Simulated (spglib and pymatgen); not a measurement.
**Li$_{6}$FeCl$_{8}$ in Fm-3m**

Space group Fm-3m (No. 225); a = 10.322 Å, b = 10.322 Å, c = 10.322 Å, α = 90.00°, β = 90.00°, γ = 90.00°

```json
[
 {"atom": "Li", "site": "24d", "symmetry": "m.mm", "x": "0.0000", "y": "0.2500", "z": "0.2500"},
 {"atom": "Fe", "site": "4a", "symmetry": "m-3m", "x": "0.0000", "y": "0.0000", "z": "0.0000"},
 {"atom": "Cl", "site": "8c", "symmetry": "-43m", "x": "0.2500", "y": "0.2500", "z": "0.2500"},
 {"atom": "Cl", "site": "24e", "symmetry": "4m.m", "x": "0.0000", "y": "0.0000", "z": "0.2401"}
]
```

Problem. Decompose the zone-centre vibrations into irreducible representations and say which are IR or Raman active.

Solution. Point group m-3m, 15 atoms in the primitive cell, 45 modes. Γ = A1g + Eg + T1g + 2T2g + A2u + Eu + 7T1u + 3T2u. Acoustic: T1u. IR active: 6T1u. Raman active: A1g + Eg + 2T2g. Silent: T1g + A2u + Eu + 3T2u. (Labels as in phonopy's character tables, standard setting.)

The structure is the DFT-relaxed one (GGA, GGA+U or r2SCAN) of Materials Project entry mp-28828. Worked out with spglib and pymatgen to 0.01 Å.
